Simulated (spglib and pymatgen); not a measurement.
**VS2 structure problem**

An unreduced description of a crystal follows.

```
VS2
1.0
   -3.23172    -5.22647    -1.87544
   -1.99269    -4.91311    -4.88377
   13.06195    11.22248     6.54876
S V
4 2
Direct
  0.83492   0.53269   0.64319
  0.83492   0.03269   0.65537
  0.83492   0.03269   0.14319
  0.83492   0.53269   0.15537
  0.83492   0.03269   0.39928
  0.83492   0.53269   0.89928
```

Find the space group, the conventional cell and the occupied Wyckoff positions.

Trigonal, point group -3m, Pearson symbol hR3; the primitive cell holds 3 atoms. Sites, in one of the equivalent choices of origin:

Space group R-3m, hexagonal axes (No. 166); a = 3.2685 Å, b = 3.2685 Å, c = 18.4240 Å, α = 90.00°, β = 90.00°, γ = 120.00°

| atom | site | symmetry | x | y | z |
|---|---|---|---|---|---|
| V | 3a | -3m | 0.0000 | 0.0000 | 0.0000 |
| S | 6c | 3m | 0.0000 | 0.0000 | 0.2561 |

The structure is the DFT-relaxed one (GGA, GGA+U or r2SCAN) of Materials Project entry mp-1013526. By spglib and pymatgen, symprec 0.01 Å.
